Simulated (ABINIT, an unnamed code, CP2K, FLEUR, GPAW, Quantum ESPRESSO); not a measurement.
## La2Ni2I (P1, 5 atoms in the cell) computed with different codes at matched settings

Self-consistent single point.

```
CELL_PARAMETERS angstrom
      4.12222     0.00000     0.00000
     -2.06111     3.56995     0.00000
      0.00000     0.00000     8.85892
ATOMIC_POSITIONS crystal
  La 0.00081 0.01065 0.20581
  La 0.97335 0.99616 0.79127
  Ni 0.33272 0.65343 0.99774
  Ni 0.68232 0.33929 0.00217
  I  0.67747 0.33380 0.50300
```

All programs got the same cell, k-point mesh and kind of occupations (in the unnamed code's words: kpoints.mp_grid.grid = 5 5 2; scf.occupations.method = gaussian; scf.occupations.width = 0.1 eV); potentials, basis and cutoffs are each program's usual ones.

```
code                                                                                             model  pressure (GPa)  largest force (eV/Å)           cutoff
----------------  ------------------------------------------------------------------------------------  --------------  --------------------  ---------------
Quantum ESPRESSO                                   LDA (PZ), GBRV 1.5 ultrasoft (LDA) pseudopotentials           -4.35                 0.393            50 Ry
unnamed                                                            LDA (PW92), PAW files made with PBE           -4.42                 0.383           420 eV
ABINIT                                                              LDA (PW92), PAW (JTH v2.0 LDA PAW)           -6.52                 0.394            30 Ha
GPAW                                     LDA (Perdew-Wang 92), GPAW PAW datasets LDA (gpaw-data 1.0.1)           -4.11                 0.400           850 eV
FLEUR                     LDA (Perdew-Zunger), all-electron FLAPW (FLEUR), scalar-relativistic valence               –                 0.427  Kmax 3.9 1/bohr
CP2K              LDA (Pade form), GPW, DZVP-MOLOPT-SR-GTH basis, GTH-PADE potentials (GTH_POTENTIALS)           -3.77                 0.404      grid 600 Ry
```

Size of the force on each atom (eV/Å): Sizes of forces hide their directions.

```tsv
code	La1	La2	Ni3	Ni4	I5
Quantum ESPRESSO	0.328	0.358	0.353	0.393	0.132
unnamed code	0.349	0.382	0.346	0.383	0.131
ABINIT	0.319	0.351	0.354	0.394	0.134
GPAW	0.316	0.342	0.359	0.400	0.132
FLEUR	0.385	0.427	0.356	0.395	0.135
CP2K	0.244	0.257	0.351	0.404	0.143
```

A dash marks a value that a program does not give, or that is left out as unsure.

The spread over the programs that give each value: pressure within 2.75 GPa; largest force within 0.044 eV/Å.

The starting cell comes from a database of computed structures (which also holds hypothetical and non-ambient phases and stackings), without a prior relaxation at this level. Its atoms were displaced at random from the sites of space group no. 187. On the unnamed code's run: Spin-orbit coupling is off. Spin polarisation is off; with an odd number of electrons in the cell that forces a metal, and a magnetic state may lie lower. In the base run, with a pressure of about -4 GPa the cell is away from its equilibrium volume at this level. Without a gap this mesh is coarse (it stands for a supercell whose shortest vector is 18 Å).

### Question
Why do the programs differ, and what cannot be compared?

### Answer
Differences of this kind can come from the potentials, where these differ, and from what each basis and cutoff leave unconverged. The valence holds different numbers of electrons (Quantum ESPRESSO 65, the unnamed code 75, ABINIT 65, GPAW 61, FLEUR 71, CP2K 65). The zero of total energies and Fermi levels follows the potentials and each program's conventions, so they are not compared here. CP2K uses small atom-centred bases, whose incompleteness enters pressures, forces and empty levels differently from a plane-wave cutoff. FLEUR treats all electrons, but the usual bases taken here (sphere radii, linearisation, local orbitals, empty states) were not tested for convergence, so the values are no reference for the others. The unnamed code's pressure is given at a fixed set of plane waves, as the other plane-wave codes print theirs. The same LDA comes in different parametrisations, which differ slightly. In the pressure, ABINIT (by 2.14) lies more than 1 GPa from the median of the plane-wave programs. In the force vectors, CP2K (by 0.148) lies more than 0.08 eV/Å from the median of the plane-wave programs.

The shared mesh is coarse (it stands for a supercell whose shortest vector is 18 Å), so the values are not converged in it.

Keys are those of the unnamed code.
